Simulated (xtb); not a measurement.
ClO3Re (SMILES [O]=[Re](=[O])(=[O])[Cl]), singlet, geometry from GFN2-xTB (such geometries of metal compounds can be far from the true shape), atoms displaced at random by about 0.06 Å a coordinate; GFN2-xTB (xtb).

xtb was given this input:
```
$ xtb mol.xyz --gfn 2 --chrg 0 --uhf 0 --opt --json

# file mol.xyz
5

Re     0.03877839     0.00783237    -0.00142304
O      1.22873195     1.26156328     0.23032258
O      0.89336218    -1.37447114     0.13436126
O     -0.33273723     0.04261076    -1.69661295
Cl    -1.66257351     0.03851286     1.08939848
```

Problem. Predict the main parts of the log of this xtb run.

Solution. 
```
   ID    Z sym.   atoms
    1   75 Re     1
    2    8 O      2-4
    3   17 Cl     5

           -------------------------------------------------
          |                Calculation Setup                |
           -------------------------------------------------

           -------------------------------------------------
          |                 G F N 2 - x T B                 |
           -------------------------------------------------

          ...................................................
          :                      SETUP                      :
          :.................................................:
          :  # basis functions                  32          :
          :  # atomic orbitals                  30          :
          :  # shells                           12          :
          :  # electrons                        32          :
          :  max. iterations                   250          :
          :  Hamiltonian                  GFN2-xTB          :
          :  restarted?                      false          :
          :  GBSA solvation                  false          :
          :  PC potential                    false          :
          :  electronic temp.          300.0000000     K    :
          :  accuracy                    1.0000000          :
          :  -> integral cutoff          0.2500000E+02      :
          :  -> integral neglect         0.1000000E-07      :
          :  -> SCF convergence          0.1000000E-05 Eh   :
          :  -> wf. convergence          0.1000000E-03 e    :
          :  Broyden damping             0.4000000          :
          :  net charge                          0          :
          :  unpaired electrons                  0          :
          ...................................................

 iter      E             dE          RMSdq      gap      omega  full diag
   1    -19.8796218 -0.198796E+02  0.888E+00    2.72       0.0  T
   2    -19.8443783  0.352435E-01  0.102E+01    3.84       1.0  T
   3    -20.0258398 -0.181461E+00  0.484E+00    3.15       1.0  T
   4    -20.0212397  0.460009E-02  0.351E+00    3.38       1.0  T
   5    -20.0301058 -0.886605E-02  0.168E+00    3.23       1.0  T
   6    -20.0298909  0.214871E-03  0.112E+00    3.29       1.0  T
   7    -20.0306609 -0.770017E-03  0.648E-01    3.29       1.0  T
   8    -20.0309394 -0.278509E-03  0.342E-01    3.30       1.0  T
   9    -20.0309442 -0.480680E-05  0.299E-01    3.31       1.0  T
  10    -20.0310425 -0.982387E-04  0.113E-01    3.32       1.0  T
  11    -20.0310587 -0.162845E-04  0.670E-02    3.32       1.0  T
  12    -20.0310642 -0.544975E-05  0.114E-02    3.32       3.9  T
  13    -20.0310644 -0.200433E-06  0.600E-03    3.32       7.5  T
  14    -20.0310644 -0.312994E-07  0.263E-03    3.32      17.0  T
  15    -20.0310644 -0.600923E-08  0.830E-04    3.32      53.9  T
  16    -20.0310644 -0.119645E-08  0.286E-04    3.32     156.2  T

   *** convergence criteria satisfied after 16 iterations ***

         :::::::::::::::::::::::::::::::::::::::::::::::::::::
         ::                     SUMMARY                     ::
         :::::::::::::::::::::::::::::::::::::::::::::::::::::
         :: total energy             -19.967891544020 Eh    ::
         :: gradient norm              0.128579390795 Eh/a0 ::
         :: HOMO-LUMO gap              3.320290724328 eV    ::
         ::.................................................::
         :: SCC energy               -20.031063671444 Eh    ::
         :: -> isotropic ES            0.062598307543 Eh    ::
         :: -> anisotropic ES          0.002233554781 Eh    ::
         :: -> anisotropic XC         -0.010862771340 Eh    ::
         :: -> dispersion             -0.004107202721 Eh    ::
         :: repulsion energy           0.063172127424 Eh    ::
         :: add. restraining           0.000000000000 Eh    ::
         :: total charge               0.000000000000 e     ::
[...]
 * total energy  :   -19.9678915 Eh     change       -0.1205720E-09 Eh
 * total energy  :   -19.9807054 Eh     change       -0.1281381E-01 Eh
 * total energy  :   -19.9836767 Eh     change       -0.2971367E-02 Eh
 * total energy  :   -19.9839385 Eh     change       -0.2617884E-03 Eh
 * total energy  :   -19.9840454 Eh     change       -0.1068920E-03 Eh
 * total energy  :   -19.9840554 Eh     change       -0.9988681E-05 Eh
 * total energy  :   -19.9840562 Eh     change       -0.8054718E-06 Eh
   *** GEOMETRY OPTIMIZATION CONVERGED AFTER 7 ITERATIONS ***
         :: total energy             -19.984056200185 Eh    ::
[...]
        11        2.0000           -0.5250780             -14.2881
        12        2.0000           -0.5207873             -14.1713
        13        2.0000           -0.5207384             -14.1700
        14        2.0000           -0.5037630             -13.7081
        15        2.0000           -0.5033734             -13.6975
        16        2.0000           -0.5033512             -13.6969 (HOMO)
        17                         -0.3741219             -10.1804 (LUMO)
        18                         -0.3738325             -10.1725
        19                         -0.3364714              -9.1559
        20                         -0.2740598              -7.4575
        21                         -0.2737355              -7.4487
        22                         -0.0535810              -1.4580
        23                         -0.0535784              -1.4579
        24                         -0.0342958              -0.9332
        25                         -0.0297510              -0.8096
        26                         -0.0296683              -0.8073
        27                          0.5336997              14.5227
       ...                                ...                  ...
        30                          1.0647242              28.9726
      -------------------------------------------------------------
                  HL-Gap            0.1292293 Eh            3.5165 eV
             Fermi-level           -0.4387365 Eh          -11.9386 eV

     #   Z          covCN         q      C6AA      α(0)
     1  75 Re       3.118     0.881   413.749    50.177
     2   8 O        0.771    -0.300    19.810     5.965
     3   8 O        0.771    -0.300    19.813     5.966
     4   8 O        0.771    -0.299    19.806     5.965
     5  17 Cl       0.805     0.018    98.557    15.187

 Mol. C6AA /au·bohr⁶  :       1821.175499
 Mol. C8AA /au·bohr⁸  :     133508.089734
 Mol. α(0) /au        :         83.259456

Wiberg/Mayer (AO) data.
largest (>0.10) Wiberg bond orders for each atom

 ---------------------------------------------------------------------------
     #   Z sym  total        # sym  WBO       # sym  WBO       # sym  WBO
 ---------------------------------------------------------------------------
     1  75 Re   7.481 --     2 O    2.065     3 O    2.065     4 O    2.065
                             5 Cl   1.286
     2   8 O    2.523 --     1 Re   2.065     4 O    0.163     3 O    0.163
                             5 Cl   0.132
     3   8 O    2.523 --     1 Re   2.065     2 O    0.163     4 O    0.163
                             5 Cl   0.132
     4   8 O    2.523 --     1 Re   2.065     2 O    0.163     3 O    0.163
                             5 Cl   0.133
     5  17 Cl   1.683 --     1 Re   1.286     4 O    0.133     3 O    0.132
                             2 O    0.132
 ---------------------------------------------------------------------------

Topologies differ in total number of bonds
Writing topology from bond orders to xtbtopo.mol

molecular dipole:
                 x           y           z       tot (Debye)
 q only:       -0.755       0.042       0.535
   full:       -1.205       0.066       0.854       3.758
molecular quadrupole (traceless):
                xx          xy          yy          xz          yz          zz
 q only:        1.490      -0.160      -1.441      -2.015       0.115      -0.050
  q+dip:        1.187      -0.119      -1.101      -1.523       0.085      -0.086
   full:        1.457      -0.150      -1.372      -1.904       0.107      -0.085

optimized geometry written to: xtbopt.xyz

           -------------------------------------------------
          | TOTAL ENERGY              -19.984056200185 Eh   |
          | GRADIENT NORM               0.000813460814 Eh/α |
          | HOMO-LUMO GAP               3.516507483527 eV   |
           -------------------------------------------------

normal termination of xtb
```
